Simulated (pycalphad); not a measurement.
An equivalent pycalphad script:

```python
from pycalphad import Database, equilibrium, calculate, variables as v
import numpy as np
db = Database('COST507.tdb')
comps = ['ZR', 'AL', 'VA']
phases = ['AL2ZR', 'AL2ZR3', 'AL3ZR', 'AL3ZR2', 'AL3ZR5', 'AL4ZR5', 'ALZR', 'ALZR2', 'ALZR3', 'BCC_A2', 'FCC_A1', 'HCP_A3', 'LIQUID', 'OMEGA']
eq = equilibrium(db, comps, phases, {v.X('AL'): 0.1497, v.T: np.arange(2350, 499, -40), v.P: 101325, v.N: 1}, output=['HM', 'SM'])
```

All values are pycalphad results on the COST 507 light-alloy database (1999) (1 atm), not direct measurements. The database dates from 1999; later assessments differ in places, in temperatures and in the compounds included. Amounts are mole fractions of atoms. Diffusion is slow at the low end, where real alloys seldom reach equilibrium.

Results at three of the temperatures:

```
T = 1750.00 K, P = 101325 Pa, N = 1 mol of atoms
G = -127371 J/mol, H = 34967 J/mol, S = 92.76 J/(mol K)  (SER reference)
chemical potentials (J/mol): Zr -120586, Al -165907
phase             fraction      x(Zr)      x(Al)
BCC_A2              1.0000     0.8503     0.1497
```

```
T = 1310.00 K, P = 101325 Pa, N = 1 mol of atoms
G = -88431 J/mol, H = 21011 J/mol, S = 83.54 J/(mol K)  (SER reference)
chemical potentials (J/mol): Zr -80203, Al -135161
phase             fraction      x(Zr)      x(Al)
BCC_A2              0.9376     0.8625     0.1375
ALZR2               0.0624     0.6667     0.3333
```

```
T = 1110.00 K, P = 101325 Pa, N = 1 mol of atoms
G = -72706 J/mol, H = 9390 J/mol, S = 73.96 J/(mol K)  (SER reference)
chemical potentials (J/mol): Zr -62768, Al -129153
phase             fraction      x(Zr)      x(Al)
HCP_A3              0.6539     0.9034     0.0966
ALZR3               0.3461     0.7500     0.2500
```

Changes of the phase set, refined by bisection:

```tsv
T (°C)	phases above	phases below
1644.6	liquid	bcc + liquid
1491.3	bcc + liquid	bcc
1082.7	bcc	ALZR2 + bcc
979.2	ALZR2 + bcc	ALZR3 + bcc
939.2	ALZR3 + bcc	ALZR3 + hcp
```

Database names, with the compositions (at.%) that they take in these runs: ALZR2: Zr 67 Al 33; ALZR3: Zr 75 Al 25. BCC_A2 is bcc; HCP_A3 is hcp.
